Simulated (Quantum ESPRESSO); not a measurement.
```
CELL_PARAMETERS angstrom
      0.00000     4.88526     4.88526
      4.88526     0.00000     4.88526
      4.88526     4.88526     0.00000
ATOMIC_POSITIONS crystal
  Cs 0.75000 0.75000 0.75000
  Cs 0.25000 0.25000 0.25000
  Tl 0.50000 0.50000 0.50000
  Bi 0.00000 0.00000 0.00000
  F  0.76949 0.23051 0.23051
  F  0.23051 0.76949 0.76949
  F  0.23051 0.76949 0.23051
  F  0.76949 0.23051 0.76949
  F  0.23051 0.23051 0.76949
  F  0.76949 0.76949 0.23051
```
The geometry is a computed Materials Project entry, not a measured one. It is Cs2TlBiF6 in Fm-3m; whether this form has been observed was not checked. Stability against distortions was not tested. Forces on the atoms reach 0.12 eV/Å at this level.

A lattice sum over point charges, one formal value an element (Cs +1, Tl +1, Bi +3, F -1), with no Sternheimer factor, costs far less than a self-consistent run. Taken along the main axis of each site's self-consistent tensor, it gives:

| site | V along that axis, point charges (a.u.) |
|---|---|
| F (atoms 5, 6, 7, 8, 9, 10) | 0.067 |

**Question.** How do the values of the PAW reconstruction of the field gradient on a scalar-relativistic PBE ground state (a modified build of Quantum ESPRESSO, JTH datasets) compare?

**Answer.** 
```csv
site,"Vzz, PAW (a.u.)",PAW over point charges
F,0.501,7.5
```
  Cores are frozen. Against all-electron runs on small test molecules, this scheme's |Vzz| missed by −6 to +4 % (−29 % in KF) on F.
